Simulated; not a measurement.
C2H4, SMILES `[CH]C` (excited singlet) (charge 0, multiplicity 1). This singlet is an excited state, 0.14 eV above the relaxed triplet at the level composite: frozen-core CCSD(T) with HF/cc-pVQZ and the correlation energy extrapolated as X^-3 from cc-pVTZ and cc-pVQZ, plus CCSDT(Q) minus CCSD(T) in cc-pVTZ // PBE0-D3(BJ)/def2-TZVP.

Z-matrix (Å, degrees):
```
C
H 1 1.0912
H 1 1.0971 2 113.39
C 1 1.4328 2 117.32 3 153.47
H 4 1.1090 1 106.33 2 -170.46
H 1 1.1386 2 105.00 3 -116.39
```
Charge 0, multiplicity 1.

Frozen-core energies in cc-pVTZ from the program at a geometry from PBE0-D3(BJ)/def2-TZVP; the HF reference has <S^2> = 0.00 (restricted, and unstable towards unrestricted orbitals) and the T1 diagnostic is 0.012.

| level | energy (Ha) | difference from CCSDT(Q) (mHa) |
|---|---|---|
| HF | -77.95132 | 366.09 |
| MP2 | -78.27075 | 46.66 |
| CCSD | -78.30255 | 14.86 |
| CCSD(T) | -78.31596 | 1.44 |
| CCSDT | -78.31685 | 0.56 |
| CCSDT(Q) | -78.31741 | 0.00 |
